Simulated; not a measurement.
Density of states of the (001) slab of SnSe2 (cut from a parent of space group no. 164; 6 atoms in the cell).

```
SnSe2
1.0
    3.84190     0.00000     0.00000
   -1.92095     3.32718     0.00000
    0.00000     0.00000    25.63680
Sn Se
2 4
Direct
  0.99639   0.00059   0.37388
  0.00657   0.00447   0.62725
  0.66775   0.33423   0.31136
  0.33766   0.66812   0.43348
  0.65907   0.33298   0.56663
  0.33257   0.65961   0.68741
```

Computed with LDA (PW92), default PAW files made with PBE (plane waves).

SCF settings: kpoints.mp_grid.grid = 6 6 1; hamiltonian.xc = lda; hamiltonian.pseudopotentials = {kind: paw} (the program's default PAW files); scf.occupations.method = cold; scf.occupations.width = 0.272 eV. Keys of the DOS step: output.dos.nscf_kmesh.grid = 9 9 1; output.dos.method = {smearing: {sigma: 0.1}} eV.

The starting cell comes from a database of computed structures (which also holds hypothetical and non-ambient phases and stackings), without a prior relaxation at this level. The slab is cut from that crystal, and its faces are unrelaxed. Its atoms were displaced at random. Spin polarisation is off, though cut faces can carry moments; a gap of a slab can lie between surface states.

Total DOS (both spins), as means of the tabulated values in each energy bin; the zero is the program's Fermi level or highest filled level, and the curve is cut to this window:

(E (eV), states/eV/cell): (-7.75, 1.70); (-7.25, 2.71); (-6.75, 1.67); (-6.25, 1.61); (-5.75, 0.30); (-5.25, 0.01); (-4.75, 2.04); (-4.25, 3.09); (-3.75, 3.14); (-3.25, 4.01); (-2.75, 5.12); (-2.25, 3.22); (-1.75, 2.99); (-1.25, 7.31); (-0.75, 7.99); (-0.25, 1.09); (0.25, 0.44); (0.75, 1.73); (1.25, 2.67)

The gap on the SCF mesh is 0.59 eV.

Keys are those of the program.
